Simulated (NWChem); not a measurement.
|  | SMILES | formula | geometry optimised at |
|---|---|---|---|
| A | [B](OC)OC | C2H6BO2, doublet | PBE0/def2-SVP, spin-unrestricted |
| B | [NH]C=O | CH2NO, doublet | PBE-D3(BJ)/def2-SVP, spin-unrestricted |
| C | C(O)C[CH]C | C4H9O, doublet | PBE-D3(BJ)/def2-SVP, spin-unrestricted |
| D | Cl[BH] | BHCl, doublet | PBE0/def2-SVP, spin-unrestricted |

Task: Rank by dipole moment, lowest first, as NWChem gives it at PBE/def2-SVP. Flexible species stand in one conformer each, which need not be the lowest.

Result: D (0.67 D), B (1.02 D), C (1.47 D), A (1.86 D)
